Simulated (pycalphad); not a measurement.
Source of the numbers: pycalphad with the COST 507 light-alloy database (1999); pressure 1 atm. The database dates from 1999; later assessments differ in places, in temperatures and in the compounds included. Phase fractions are per mole of atoms.

Question: Give the equilibrium state of Al-6.95Mg-1.44Mn (at.%) at 925 K.

Answer: 
```
T = 925.00 K, P = 101325 Pa, N = 1 mol of atoms
G = -40847 J/mol, H = 25884 J/mol, S = 72.14 J/(mol K)  (SER reference)
chemical potentials (J/mol): Al -37927, Mg -64261, Mn -113639
phase             fraction      x(Al)      x(Mg)      x(Mn)
LIQUID              0.9439     0.9196     0.0736     0.0068
AL6MN               0.0561     0.8571       none     0.1429
```

Question: Give the equilibrium state of Al-6.95Mg-1.44Mn (at.%) at 800 K.

Answer: FCC_A1, fraction 0.905, with 7.7 Mg, 0.09 Mn at.%; AL6MN, fraction 0.095, with no Mg, 14.3 Mn at.%.

Database names, with the compositions (at.%) that they take in these runs: AL6MN: Al 86 Mn 14. FCC_A1 is fcc. An entry "none" or "no" means that the model of the phase leaves that element out.
